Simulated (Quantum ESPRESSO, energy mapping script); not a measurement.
**CrGaO4: exchange couplings from total energies**

How strongly do the moments of CrGaO4 couple under PBE+U (4 eV), QE, GBRV? The plan is to run several orders and fit a Heisenberg model.

Main program and level: Quantum ESPRESSO 7.5; PBE with U = 4 eV on Cr d, ortho-atomic projectors; plane waves, U on orthogonalised atomic orbitals unless named otherwise, collinear spin, no spin–orbit coupling.

### 1. The starting structure

The structure is orthorhombic, space group Amm2 (No. 38). The conventional cell has a = 2.966 Å, b = 6.518 Å, c = 6.324 Å, α = 90.00°, β = 90.00°, γ = 90.00°. Cr has 6 O at 1.86 to 1.93 Å nearest. Nearest to Ga lie 6 O at 1.97 to 2.02 Å. Nearest to O lie 1 Cr at 1.86 Å and 2 Ga at 1.97 Å. O has 2 Cr at 1.93 Å and 1 Ga at 2.02 Å nearest. O has 1 Cr at 1.87 Å and 2 Ga at 1.97 Å nearest. Farther neighbours and most contacts between anions are not listed.

As a file:

```cif
data_structure
_symmetry_space_group_name_H-M 'Amm2'
_symmetry_Int_Tables_number 38
_cell_length_a 2.9655
_cell_length_b 6.5181
_cell_length_c 6.3235
_cell_angle_alpha 90.000
_cell_angle_beta 90.000
_cell_angle_gamma 90.000
_cell_volume 122.23
loop_
_atom_site_label
_atom_site_type_symbol
_atom_site_symmetry_multiplicity
_atom_site_Wyckoff_symbol
_atom_site_fract_x
_atom_site_fract_y
_atom_site_fract_z
_atom_site_occupancy
Cr1 Cr 2 a 0.00000 0.00000 0.49841 1
Ga1 Ga 2 b 0.50000 0.00000 0.99857 1
O1 O 2 a 0.00000 0.00000 0.79310 1
O2 O 4 e 0.50000 0.81067 0.49744 1
O3 O 2 a 0.00000 0.00000 0.20290 1
```

The cell comes from a database of computed structures, and need not be the one that the compound takes in experiment.

The U corrects the self-interaction that lets semilocal functionals spread d and f electrons too far. Its value here is typed, not computed. These runs use Quantum ESPRESSO.

### 2. A first run with parallel moments

One run in the crystal's own cell, under PBE with U = 2.62 eV on Cr d, ortho-atomic projectors, Quantum ESPRESSO with GBRV potentials, shows which elements keep a moment. Transition or f elements with 0.3 μB or more enter the spin model; moments induced on other atoms do not.

File pw.in:

```
&control
  calculation = 'scf'
  prefix = 'pw'
  outdir = './tmp/'
  pseudo_dir = './pseudo/'
  verbosity = 'low'
/
&system
  ibrav = 0
  nat = 6
  ntyp = 3
  ecutwfc = 45
  ecutrho = 360
  nbnd = 40
  occupations = 'smearing'
  smearing = 'fd'
  degauss = 0.00367493
  nspin = 2
  starting_magnetization(1) = 0.2143
/
&electrons
  conv_thr = 1.5e-08
  electron_maxstep = 120
  mixing_beta = 0.3
  mixing_mode = 'plain'
/
ATOMIC_SPECIES
  Cr 51.9961 Cr.upf
  Ga 69.7230 Ga.upf
  O 15.9990 O.upf
CELL_PARAMETERS angstrom
  2.96551976 0.00000000 0.00000000
  0.00000000 3.25902651 3.16175978
  0.00000000 -3.25902651 3.16175978
ATOMIC_POSITIONS crystal
  Cr 0.00000000 0.49841100 0.49841100
  Ga 0.50000000 0.99857350 0.99857350
  O 0.00000000 0.79310500 0.79310500
  O 0.50000000 0.30810900 0.68676200
  O 0.00000000 0.20290000 0.20290000
  O 0.50000000 0.68676200 0.30810900
K_POINTS automatic
  7 5 5 0 0 0
HUBBARD {ortho-atomic}
U Cr-3d 2.62
```

Run with:

```
$ OMP_NUM_THREADS=1 mpirun -n 4 pw.x -nk 4 -in pw.in > pw.out
```

What it wrote:

```text
Program PWSCF v.7.5 starts
[...]
unit-cell volume          =     412.4242 (a.u.)^3
     number of atoms/cell      =            6
[...]
number of electrons       =        57.00
     number of Kohn-Sham states=           40
     kinetic-energy cutoff     =      45.0000  Ry
     charge density cutoff     =     360.0000  Ry
     scf convergence threshold =      1.5E-08
[...]
Exchange-correlation= SLA  PW   PBE  PBE
[...]
Hubbard projectors: ortho-atomic
     Hubbard parameters of DFT+U (Dudarev formulation) in eV:
[...]
atomic species   magnetization
[...]
4 Sym. Ops. (no inversion) found
[...]
number of k points=    36  Fermi-Dirac smearing, width (Ry)=  0.0037
[...]
Number of occupied Hubbard levels =    3.4000
     Atomic wfc used for Hubbard projectors are orthogonalized
[...]
iteration #  1     ecut=    45.00 Ry     beta= 0.30
[...]
Number of occupied Hubbard levels =    3.0015
[...]
total energy              =    -718.11604571 Ry
     estimated scf accuracy    <       7.05007052 Ry
     total magnetization       =     1.29 Bohr mag/cell
     absolute magnetization    =     2.67 Bohr mag/cell
     iteration #  2     ecut=    45.00 Ry     beta= 0.30
[...]
total energy              =    -719.83022858 Ry
     estimated scf accuracy    <       0.72454511 Ry
     total magnetization       =     1.49 Bohr mag/cell
     absolute magnetization    =     3.13 Bohr mag/cell
     iteration #  3     ecut=    45.00 Ry     beta= 0.30
[...]
total energy              =    -719.94022280 Ry
     estimated scf accuracy    <       0.91010867 Ry
     total magnetization       =     1.00 Bohr mag/cell
     absolute magnetization    =     2.02 Bohr mag/cell
[...]
total energy              =    -719.99797365 Ry
[...]
iteration # 17     ecut=    45.00 Ry     beta= 0.30
[...]
total energy              =    -719.99797368 Ry
     estimated scf accuracy    <       0.00000002 Ry
     total magnetization       =     1.00 Bohr mag/cell
     absolute magnetization    =     2.88 Bohr mag/cell
     iteration # 18     ecut=    45.00 Ry     beta= 0.30
[...]
Magnetic moment per site  (integrated on atomic sphere of radius R)
     atom   1 (R=0.259)  charge= 10.4117  magn=  1.5397
     atom   2 (R=0.274)  charge= 15.9888  magn=  0.0053
     atom   3 (R=0.259)  charge=  5.1518  magn= -0.1905
[...]
-0.000  0.996 -0.000  0.000 -0.088
      -0.000  0.000  0.000 -1.000 -0.000
[...]
occupation matrix ns (before diag.):
[...]
SPIN  2
     eigenvalues:
[...]
eigenvectors (columns):
[...]
occupation matrix ns (before diag.):
[...]
-0.014  0.000  0.000  0.082 -0.000
       0.000  0.000  0.000 -0.000  0.306
     Number of occupied Hubbard levels =    3.9875
 ------ SPIN UP ------------
          k = 0.0000 0.0000 0.0000 (  2067 PWs)   bands (ev):
   -83.6714 -83.6634 -83.6585 -64.8304 -36.2032 -36.0425 -35.9747 -10.0764
    -8.3829  -8.0852  -7.8514  -4.2952  -4.2490  -4.1087  -4.0376  -3.8824
     1.4824   3.8948   4.1251   4.4095   5.2441   5.6732   5.8811   6.2020
[...]
k = 0.0000-0.0910 0.0938 (  2079 PWs)   bands (ev):
[...]
k = 0.0000-0.1820 0.1876 (  2091 PWs)   bands (ev):
[...]
k = 0.0000 0.0000 0.1876 (  2095 PWs)   bands (ev):
[...]
k = 0.0000-0.0910 0.2814 (  2096 PWs)   bands (ev):
[...]
k = 0.0000 0.2730-0.0938 (  2093 PWs)   bands (ev):
[...]
k = 0.0000 0.1820 0.0000 (  2071 PWs)   bands (ev):
[...]
k = 0.1429 0.2730-0.0938 (  2102 PWs)   bands (ev):
[...]
[... cut ...]
[...]
k = 0.0000 0.2730-0.0938 (  2093 PWs)   bands (ev):
[...]
k = 0.1429 0.2730-0.0938 (  2102 PWs)   bands (ev):
[...]
k = 0.2857 0.2730-0.0938 (  2107 PWs)   bands (ev):
[...]
k = 0.4286-0.1820 0.1876 (  2113 PWs)   bands (ev):
[...]
k = 0.4286-0.0910 0.2814 (  2106 PWs)   bands (ev):
[...]
k = 0.4286 0.2730-0.0938 (  2109 PWs)   bands (ev):
[...]
k = 0.4286 0.0000 0.3752 (  2102 PWs)   bands (ev):
[...]
k = 0.4286 0.3640 0.0000 (  2103 PWs)   bands (ev):
[...]
6.9380   7.4350   7.5803   7.7523  10.9433  11.3825  11.9171  12.7535
    13.2046  15.6700  19.2391  20.0533  20.8526  22.0184  22.8286  24.0964
     the Fermi energy is     8.6487 ev
!    total energy              =    -719.99797371 Ry
     estimated scf accuracy    <       0.00000001 Ry
     smearing contrib. (-TS)   =      -0.00090992 Ry
     internal energy E=F+TS    =    -719.99706379 Ry
     The total energy is F=E-TS. E is the sum of the following terms:
     one-electron contribution =    -479.65872423 Ry
     hartree contribution      =     268.65559334 Ry
     xc contribution           =    -100.08546517 Ry
     ewald contribution        =    -409.07710673 Ry
     Hubbard energy            =       0.16863901 Ry
     total magnetization       =     1.00 Bohr mag/cell
     absolute magnetization    =     2.88 Bohr mag/cell
     convergence has been achieved in  18 iterations
=------------------------------------------------------------------------------=
   JOB DONE.
=------------------------------------------------------------------------------=
```

Elapsed: 51 s, on 4 MPI ranks of Arm Neoverse V1, shared host; peak memory 0.55 GiB.

Spin moment in the sphere by atom:

```
atom  spin moment in the sphere (μB)
 Cr1                            1.54
 Ga2                            0.01
  O3                           -0.19
  O4                           -0.22
  O5                           -0.19
  O6                           -0.22
```

The run ends ferromagnetic; Cr carries the moments.

### 3. Run 1 (parallel; cell A, 12 atoms)

The parallel order is the zero of energy for this cell and mesh.

The potential files are GBRV's for PBE; pw.x takes the functional from them.

File pw.in:

```
&control
  calculation = 'scf'
  prefix = 'pw'
  outdir = './tmp/'
  pseudo_dir = './pseudo/'
  verbosity = 'low'
/
&system
  ibrav = 0
  nat = 12
  ntyp = 3
  ecutwfc = 45
  ecutrho = 360
  nbnd = 75
  occupations = 'smearing'
  smearing = 'fd'
  degauss = 0.00367493
  nspin = 2
  starting_magnetization(1) = 0.2143
/
&electrons
  conv_thr = 3.0e-08
  electron_maxstep = 120
  mixing_beta = 0.3
  mixing_mode = 'plain'
/
ATOMIC_SPECIES
  Cr 51.9961 Cr.upf
  Ga 69.7230 Ga.upf
  O 15.9990 O.upf
CELL_PARAMETERS angstrom
  2.96551976 3.25902651 -3.16175978
  2.96551976 -3.25902651 3.16175978
  -2.96551976 -3.25902651 -3.16175978
ATOMIC_POSITIONS crystal
  Cr 0.50158900 0.00000000 0.50158900
  Cr 0.00158900 0.50000000 0.50158900
  Ga 0.25142650 0.25000000 0.00142650
  Ga 0.75142650 0.75000000 0.00142650
  O 0.20689500 0.00000000 0.20689500
  O 0.70689500 0.50000000 0.20689500
  O 0.75256450 0.43932650 0.69189100
  O 0.25256450 0.93932650 0.69189100
  O 0.79710000 0.00000000 0.79710000
  O 0.29710000 0.50000000 0.79710000
  O 0.75256450 0.06067350 0.31323800
  O 0.25256450 0.56067350 0.31323800
K_POINTS automatic
  7 7 7 0 0 0
HUBBARD {ortho-atomic}
U Cr-3d 4
```

What it wrote:

```text
[banner, memory and clock lines left out]
Program PWSCF v.7.5 starts
[...]
unit-cell volume          =     824.8485 (a.u.)^3
     number of atoms/cell      =           12
[...]
number of electrons       =       114.00
     number of Kohn-Sham states=           75
     kinetic-energy cutoff     =      45.0000  Ry
     charge density cutoff     =     360.0000  Ry
     scf convergence threshold =      3.0E-08
[...]
Exchange-correlation= SLA  PW   PBE  PBE
[...]
Hubbard projectors: ortho-atomic
     Hubbard parameters of DFT+U (Dudarev formulation) in eV:
[...]
atomic species   magnetization
[...]
4 Sym. Ops. (no inversion) found
[...]
number of k points=    64  Fermi-Dirac smearing, width (Ry)=  0.0037
[...]
Number of occupied Hubbard levels =    6.8000
     Atomic wfc used for Hubbard projectors are orthogonalized
[...]
iteration #  1     ecut=    45.00 Ry     beta= 0.30
[...]
Number of occupied Hubbard levels =    6.5047
[...]
total energy              =   -1435.35664932 Ry
     estimated scf accuracy    <      15.49209915 Ry
     total magnetization       =     3.42 Bohr mag/cell
     absolute magnetization    =     5.93 Bohr mag/cell
     iteration #  2     ecut=    45.00 Ry     beta= 0.30
[...]
total energy              =   -1439.71417024 Ry
     estimated scf accuracy    <       0.85344057 Ry
     total magnetization       =     2.80 Bohr mag/cell
     absolute magnetization    =     6.46 Bohr mag/cell
     iteration #  3     ecut=    45.00 Ry     beta= 0.30
[...]
total energy              =   -1439.77173295 Ry
     estimated scf accuracy    <       0.24960011 Ry
     total magnetization       =     2.26 Bohr mag/cell
     absolute magnetization    =     6.32 Bohr mag/cell
     iteration #  4     ecut=    45.00 Ry     beta= 0.30
[...]
total energy              =   -1439.78964001 Ry
     estimated scf accuracy    <       0.13709893 Ry
     total magnetization       =     2.32 Bohr mag/cell
     absolute magnetization    =     6.98 Bohr mag/cell
     iteration #  5     ecut=    45.00 Ry     beta= 0.30
[...]
total energy              =   -1439.80888504 Ry
     estimated scf accuracy    <       0.06958200 Ry
     total magnetization       =     2.05 Bohr mag/cell
     absolute magnetization    =     6.60 Bohr mag/cell
     iteration #  6     ecut=    45.00 Ry     beta= 0.30
[...]
total energy              =   -1439.82281240 Ry
     estimated scf accuracy    <       0.02505529 Ry
     total magnetization       =     2.02 Bohr mag/cell
     absolute magnetization    =     7.13 Bohr mag/cell
     iteration #  7     ecut=    45.00 Ry     beta= 0.30
[...]
total energy              =   -1439.82587373 Ry
     estimated scf accuracy    <       0.00285551 Ry
     total magnetization       =     2.00 Bohr mag/cell
     absolute magnetization    =     7.08 Bohr mag/cell
     iteration #  8     ecut=    45.00 Ry     beta= 0.30
[...]
total energy              =   -1439.82673327 Ry
     estimated scf accuracy    <       0.00202041 Ry
     total magnetization       =     2.00 Bohr mag/cell
     absolute magnetization    =     7.03 Bohr mag/cell
     iteration #  9     ecut=    45.00 Ry     beta= 0.30
[...]
total energy              =   -1439.82699633 Ry
     estimated scf accuracy    <       0.00123247 Ry
     total magnetization       =     2.00 Bohr mag/cell
     absolute magnetization    =     7.04 Bohr mag/cell
     iteration # 10     ecut=    45.00 Ry     beta= 0.30
[...]
total energy              =   -1439.82734981 Ry
     estimated scf accuracy    <       0.00045265 Ry
     total magnetization       =     2.00 Bohr mag/cell
     absolute magnetization    =     7.11 Bohr mag/cell
[...]
total energy              =   -1439.82776221 Ry
[...]
iteration # 18     ecut=    45.00 Ry     beta= 0.30
[...]
total energy              =   -1439.82776291 Ry
     estimated scf accuracy    <       0.00000067 Ry
     total magnetization       =     2.00 Bohr mag/cell
     absolute magnetization    =     7.09 Bohr mag/cell
     iteration # 19     ecut=    45.00 Ry     beta= 0.30
[...]
total energy              =   -1439.82776308 Ry
     estimated scf accuracy    <       0.00000046 Ry
     total magnetization       =     2.00 Bohr mag/cell
     absolute magnetization    =     7.08 Bohr mag/cell
     iteration # 20     ecut=    45.00 Ry     beta= 0.30
[...]
total energy              =   -1439.82776343 Ry
     estimated scf accuracy    <       0.00000014 Ry
     total magnetization       =     2.00 Bohr mag/cell
     absolute magnetization    =     7.08 Bohr mag/cell
     iteration # 21     ecut=    45.00 Ry     beta= 0.30
[...]
total energy              =   -1439.82776349 Ry
     estimated scf accuracy    <       0.00000010 Ry
     total magnetization       =     2.00 Bohr mag/cell
     absolute magnetization    =     7.08 Bohr mag/cell
     iteration # 22     ecut=    45.00 Ry     beta= 0.30
[...]
Magnetic moment per site  (integrated on atomic sphere of radius R)
     atom   1 (R=0.142)  charge= 10.4283  magn=  1.7932
     atom   2 (R=0.142)  charge= 10.4284  magn=  1.7933
     atom   3 (R=0.150)  charge= 15.9907  magn=  0.0066
     atom   4 (R=0.150)  charge= 15.9907  magn=  0.0066
     atom   5 (R=0.142)  charge=  5.1527  magn= -0.2436
     atom   6 (R=0.142)  charge=  5.1527  magn= -0.2436
     atom   7 (R=0.142)  charge=  5.1232  magn= -0.3071
     atom   8 (R=0.142)  charge=  5.1232  magn= -0.3071
     atom   9 (R=0.142)  charge=  5.1540  magn= -0.2421
     atom  10 (R=0.142)  charge=  5.1540  magn= -0.2421
     atom  11 (R=0.142)  charge=  5.1232  magn= -0.3071
     atom  12 (R=0.142)  charge=  5.1232  magn= -0.3071
     End of self-consistent calculation
     =================== HUBBARD OCCUPATIONS ===================
     ------------------------ ATOM    1 ------------------------
     Tr[ns(  1)] (up, down, total) =   3.12314  0.85742  3.98055
     Atomic magnetic moment for atom   1 =   2.26572
     SPIN  1
     eigenvalues:
       0.399  0.427  0.500  0.810  0.988
     eigenvectors (columns):
      -0.000  0.995 -0.000  0.000 -0.102
      -0.000  0.000  0.000 -1.000 -0.000
      -0.000  0.000  1.000  0.000 -0.000
       0.000 -0.102  0.000  0.000 -0.995
       1.000  0.000  0.000 -0.000  0.000
     occupation matrix ns (before diag.):
       0.432 -0.000 -0.000  0.057  0.000
      -0.000  0.810 -0.000  0.000  0.000
      -0.000 -0.000  0.500  0.000  0.000
       0.057  0.000  0.000  0.982 -0.000
[...]
SPIN  2
     eigenvalues:
[...]
eigenvectors (columns):
[...]
occupation matrix ns (before diag.):
[...]
------------------------ ATOM    2 ------------------------
     Tr[ns(  2)] (up, down, total) =   3.12322  0.85744  3.98066
     Atomic magnetic moment for atom   2 =   2.26578
     SPIN  1
     eigenvalues:
[...]
eigenvectors (columns):
[...]
occupation matrix ns (before diag.):
[...]
SPIN  2
     eigenvalues:
[...]
eigenvectors (columns):
[...]
occupation matrix ns (before diag.):
       0.291 -0.000 -0.000 -0.013  0.000
      -0.000  0.103 -0.000  0.000  0.000
      -0.000 -0.000  0.125  0.000  0.000
      -0.013  0.000  0.000  0.066 -0.000
       0.000  0.000  0.000 -0.000  0.272
     Number of occupied Hubbard levels =    7.9612
     Number of k-points >= 100: set verbosity='high' to print the bands.
     the Fermi energy is     8.6070 ev
!    total energy              =   -1439.82776352 Ry
     estimated scf accuracy    <       0.00000001 Ry
     smearing contrib. (-TS)   =      -0.00275066 Ry
     internal energy E=F+TS    =   -1439.82501286 Ry
     The total energy is F=E-TS. E is the sum of the following terms:
     one-electron contribution =    -959.66847111 Ry
     hartree contribution      =     537.84270346 Ry
     xc contribution           =    -200.30605468 Ry
     ewald contribution        =    -818.15421346 Ry
     Hubbard energy            =       0.46102293 Ry
     total magnetization       =     2.00 Bohr mag/cell
     absolute magnetization    =     7.08 Bohr mag/cell
     convergence has been achieved in  22 iterations
```

The job ended after 9.4 min (4 MPI ranks; peak memory 1.4 GiB; 38 min of CPU time).

Spin moment in the sphere by atom:

| atom | spin moment in the sphere (μB) |
| --- | --- |
| Cr1 | 1.79 |
| Cr2 | 1.79 |
| Ga3 | 0.01 |
| Ga4 | 0.01 |
| O5 | -0.24 |
| O6 | -0.24 |
| O7 | -0.31 |
| O8 | -0.31 |
| O9 | -0.24 |
| O10 | -0.24 |
| O11 | -0.31 |
| O12 | -0.31 |

The run ends ferromagnetic.

(Continued in part 2 of 2.)

[Logs and program files are shortened in this print: banners, set-up blocks, solver, clock and traceback lines can be left out without a mark of their own.]

[Logs are printed without paths, hosts, clocks, repeated set-up lines and the standing remarks that a program may print on its own settings, such as how far it seeks lower states.]

[Hosts, paths, dates, database ids (printed as entryN), source tags and the programs' standing remarks are cut or masked in the printed files.]

[Where a cell is said to come from a database of computed structures, the database is the Materials Project.]
